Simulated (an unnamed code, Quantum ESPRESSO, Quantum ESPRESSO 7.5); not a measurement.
# Al2SeTe, 1 layer: biaxial strain by an ASE script

Aim: band edges, gap and stiffness of Al2SeTe, 1 layer under biaxial strain.

Method: plane-wave DFT, PBE, GBRV ultrasoft pseudopotentials (geometry by the unnamed code with PAW datasets; geometry under PBE), in Quantum ESPRESSO 7.5.

This is a report of a sequence of runs, with most program output left out.

**1. The structure**

The cell holds 4 atoms: 1 Te, 2 Al and 1 Se. Its edges and angles: a = 3.947 Å, b = 3.947 Å, c = 19.586 Å, α = 90.0°, β = 90.0°, γ = 120.0°. It derives from Al2SeTe. Vacuum lies along c.

**2. Geometry from the unnamed code**

A relaxation in the unnamed code fixes the structure of this slab for the runs on it.

File input.yaml:

```yaml
crystal:
  lattice:
    - [3.9468, 0.0, 0.0]
    - [-1.9734, 3.4180290637, 0.0]
    - [0.0, 0.0, 19.58551648]
  atoms:
    - { symbol: Te, position: [0.3333333333, 0.6666666667, 0.3829360338] }
    - { symbol: Al, position: [0.0, 0.0, 0.4489569883] }
    - { symbol: Al, position: [0.0, 0.0, 0.5725176818] }
    - { symbol: Se, position: [0.3333333333, 0.6666666667, 0.6170639662] }
kpoints:
  mp_grid: { grid: [12, 12, 1] }
hamiltonian:
  xc: pbe
scf:
  occupations: { method: fermi_dirac, width: 0.05 }
  convergence: { dr2_threshold: 1.0e-08 }
efield:
  axis: 3
  dipole_correction: true
  ramp_position: 0.97
  ramp_width: 0.04
relax:
  f_tol: 0.01
  cell: { fix: [c, alpha, beta] }
output:
  write_potential: true
  write_density: true
  volumetric_format: npy
```

Command:

```sh
$ dft run input.yaml --threads 2 --pin off --max-ram 4096MiB --backend cpu --events-out ev --progress --plain --runs-dir out
```

The job ended after 34 s (2 threads of Arm Neoverse V1, shared host; peak memory 0.51 GiB).

Step by step:

```csv
step,energy less that of the first step (eV),largest force component (eV/Å),pressure (GPa),volume (Å³)
1,0.0000,1.2337,1.85,264.21
2,-0.2278,0.4425,0.23,265.73
3,-0.2428,0.1387,0.02,264.98
4,-0.2438,0.0179,0.00,264.52
5,-0.2438,0.0017,0.00,264.52
6*,-0.2438,0.0017,0.00,264.52
```

Relaxation steps marked * repeat the geometry before them on a plane-wave basis chosen anew for their cell, so energy and pressure can jump there.

```csv
cell as run,before,after,change
a (Å),3.947,3.949,+0.1 %
b (Å),3.947,3.949,+0.1 %
```

The atoms that moved most (Å, along periodic axes as changes of fractional coordinates times the final cell, across vacuum about the mean position):

```csv
atom,dx,dy,dz,length
Se4,0.000,0.000,0.255,0.255
Te1,0.000,0.000,-0.180,0.180
Al2,0.000,0.000,-0.116,0.116
Al3,0.000,0.000,0.042,0.042
```

The relaxed structure:

```xyz
4
Lattice="3.9491 0.0000 0.0000 -1.9745 3.4200 0.0000 0.0000 0.0000 19.5855" Properties=species:S:1:pos:R:3
Te    0.0000    2.2800    7.3202
Al    0.0000    0.0000    8.6766
Al    0.0000    0.0000   11.2548
Se    0.0000    2.2800   12.3401
```

Numbers from this step:

```
free energy                                                      : -13526.1134 eV
Fermi energy                                                     : 0.03700 eV
gap by band count                                                : 1.695 eV
symmetry operations                                              : 6
dipole along the normal                                          : -0.01300 e·Å
vacuum level at the upper face over a Fermi level inside the gap : 4.650 eV
vacuum level at the lower face over a Fermi level inside the gap : 4.475 eV
```

**3. The script**

Under ESM bc1 levels count from the vacuum, or from the mean of the two vacuum levels where the sheet has a dipole, so band edges at unlike strains can be compared.

Level of this step: plane-wave DFT, PBE, GBRV ultrasoft pseudopotentials (Quantum ESPRESSO 7.5).

File run.py:

```python
import json
import numpy as np
from ase import Atoms
from ase.calculators.espresso import Espresso, EspressoProfile

profile = EspressoProfile(command='mpirun -n 2 pw.x -nk 2', pseudo_dir='../pseudo')
pseudopotentials = {'Al': 'al_pbe_v1.uspp.F.UPF', 'Se': 'se_pbe_v1.uspp.F.UPF', 'Te': 'te_pbe_v1.uspp.F.UPF'}
system = {'ecutwfc': 40, 'ecutrho': 200, 'occupations': 'smearing', 'smearing': 'fd', 'degauss': 0.002}


def calculator(name, kpts, **extra):
    data = dict(control=dict(tprnfor=True, verbosity='high', disk_io='none'),
                system=system | extra,
                electrons=dict(conv_thr=1e-09, mixing_beta=0.4, mixing_mode='plain',
                               electron_maxstep=100))
    return Espresso(profile=profile, directory=name, pseudopotentials=pseudopotentials, kpts=kpts, input_data=data)


def centre(atoms):
    z = atoms.positions[:, 2]
    atoms.positions[:, 2] -= (z.max() + z.min()) / 2  # ESM wants the slab about z = 0
    return atoms

sheet = Atoms(
    ['Te', 'Al', 'Al', 'Se'],
    scaled_positions=[
        [0.3333333333, 0.6666666667, 0.3737553245],
        [0.0000000000, 0.0000000000, 0.4430088615],
        [0.0000000000, 0.0000000000, 0.5746481736],
        [0.3333333333, 0.6666666667, 0.6300623105]],
    cell=[
        [3.949074250316, 0.000000000000, 0.000000000000],
        [-1.974537125158, 3.419998622205, 0.000000000000],
        [0.000000000000, 0.000000000000, 19.585516480000]],
    pbc=True)

rows = []
for strain in [-0.03, -0.015, 0.0, 0.015, 0.03]:
    atoms = sheet.copy()
    atoms.set_cell(sheet.cell.array * [[1 + strain], [1 + strain], [1]], scale_atoms=True)
    atoms = centre(atoms)
    atoms.calc = calculator(f's{strain:+.3f}', (12, 12, 1), assume_isolated='esm', esm_bc='bc1', nbnd=13)
    energy = atoms.get_potential_energy()
    levels = np.array([atoms.calc.get_eigenvalues(kpt=i) for i in range(len(atoms.calc.get_ibz_k_points()))])
    top, bottom = levels[:, 8].max(), levels[:, 9].min()
    direct = (levels[:, 9] - levels[:, 8]).min()
    rows.append([strain, energy, top, bottom, direct])
    print(f'strain {strain:+.3f}: E = {energy:.5f} eV, valence top {top:.3f}, conduction bottom {bottom:.3f}, '
          f'gap {bottom - top:.3f}, least direct gap {direct:.3f} eV')

x, energy, top, bottom, direct = np.array(rows).T
area = np.linalg.norm(np.cross(*sheet.cell[:2]))
stiffness = np.polyfit(x, energy, 2)[0] / area * 16.0218  # C11 + C12, heights clamped
print(f'valence and conduction edges move by {np.polyfit(x, top, 1)[0]:.2f} and {np.polyfit(x, bottom, 1)[0]:.2f} eV per unit biaxial strain')
print(f'C11 + C12 with clamped heights: {stiffness:.1f} N/m')
json.dump(dict(rows=rows, stiffness=stiffness), open('result.json', 'w'))
```

Command:

```sh
$ OMP_NUM_THREADS=1 python run.py
```

This step gave:

```
biaxial stiffness : 107.5 N/m
```

Table of band edge from the vacuum level by biaxial strain:

```csv
biaxial strain (%),valence top (eV),conduction bottom (eV)
-3.00,-5.08,-3.62
-1.50,-5.25,-3.66
0.00,-5.40,-3.69
1.50,-5.53,-3.73
3.00,-5.59,-3.88
```

Table of gap by biaxial strain:

```csv
biaxial strain (%),on the mesh (eV),least direct (eV)
-3.00,1.47,2.00
-1.50,1.59,1.94
0.00,1.70,1.88
1.50,1.80,1.83
3.00,1.71,1.77
```

Table of energy over the lowest by biaxial strain:

```csv
biaxial strain (%),energy over the lowest (meV)
-3.00,88.1
-1.50,21.1
0.00,0
1.50,19.5
3.00,75.0
```

**4. Running the series: RPBE, GBRV ultrasoft**

Level of this step: plane-wave DFT, RPBE, GBRV ultrasoft pseudopotentials made under PBE (Quantum ESPRESSO 7.5). input_dft overrides the functional of the files.

run.py, as its differences from the input of step 3:

```diff
@@ -7,3 +7,3 @@
 pseudopotentials = {'Al': 'al_pbe_v1.uspp.F.UPF', 'Se': 'se_pbe_v1.uspp.F.UPF', 'Te': 'te_pbe_v1.uspp.F.UPF'}
-system = {'ecutwfc': 40, 'ecutrho': 200, 'occupations': 'smearing', 'smearing': 'fd', 'degauss': 0.002}
+system = {'ecutwfc': 40, 'ecutrho': 200, 'input_dft': 'rpbe', 'occupations': 'smearing', 'smearing': 'fd', 'degauss': 0.002}
```

Command:

```sh
$ OMP_NUM_THREADS=1 python run.py
```

This step gave:

```
biaxial stiffness : 109.4 N/m
```

Table of band edge from the vacuum level by biaxial strain:

```csv
biaxial strain (%),valence top (eV),conduction bottom (eV)
-3.00,-5.01,-3.48
-1.50,-5.17,-3.51
0.00,-5.32,-3.55
1.50,-5.46,-3.58
3.00,-5.52,-3.73
```

The gap by biaxial strain:

```csv
biaxial strain (%),on the mesh (eV),least direct (eV)
-3.00,1.53,2.10
-1.50,1.66,2.04
0.00,1.78,1.98
1.50,1.88,1.92
3.00,1.79,1.86
```

The energy over the lowest by biaxial strain:

```csv
biaxial strain (%),energy over the lowest (meV)
-3.00,143
-1.50,50.4
0.00,4.51
1.50,0
3.00,32.2
```

**5. Worked from the printed numbers**

Under equal strain ε in the plane, E = A (C11 + C12) ε². From the points at ±1.5 %: d²E/dε² = (21.14 + 19.49 − 2 × 0.00) meV / 0.015² = 181 eV, and 181/(2 × 13.506 Å²) × 16.02 = 107 N/m.

**6. Results**

| Item | Value |
| --- | --- |
| C11 + C12, heights clamped, PBE, GBRV ultrasoft | 108 N/m |
| gap on the mesh at zero strain, PBE, GBRV ultrasoft | 1.70 eV |
| valence top below the mean of the two vacuum levels at zero strain, PBE, GBRV ultrasoft | 5.40 eV |
| C11 + C12, heights clamped, RPBE, GBRV ultrasoft (made under PBE) | 109 N/m |
| gap on the mesh at zero strain, RPBE, GBRV ultrasoft (made under PBE) | 1.78 eV |
| valence top below the mean of the two vacuum levels at zero strain, RPBE, GBRV ultrasoft (made under PBE) | 5.32 eV |

What this shows: The sheet's biaxial stiffness comes to 108 N/m and its gap at zero strain to 1.70 eV (PBE, GBRV ultrasoft). From −3 % to +3 % the gap on the mesh goes from 1.47 to 1.71 eV, through a peak of 1.80 eV; it is indirect at every strain. The valence top and conduction bottom bend along the series, so the script's straight-line slope describes them poorly. Heights are clamped under strain, which makes a sheet with several atomic planes too stiff. Zero strain is the PBE cell; under RPBE the energy is lowest near +1.0 %, so its stiffness is taken away from its own minimum. Semilocal gaps are too small. The sheet carries a dipole, so the two faces have unlike vacuum levels and the zero lies between them. Spin-orbit coupling is left out; depending on the atoms that carry the levels of interest, it can split and shift them by tens to hundreds of meV.

[Logs are printed without paths, hosts, clocks, repeated set-up lines and the standing remarks that a program may print on its own settings, such as how far it seeks lower states.]

[Hosts, paths, dates, database ids (printed as entryN), source tags and the programs' standing remarks are cut or masked in the printed files.]

[Maps of the electrostatic potential energy from the unnamed code leave out the sawtooth potential of an applied field or a dipole correction, so their vacuum need not be flat; planar profiles and work functions include it.]
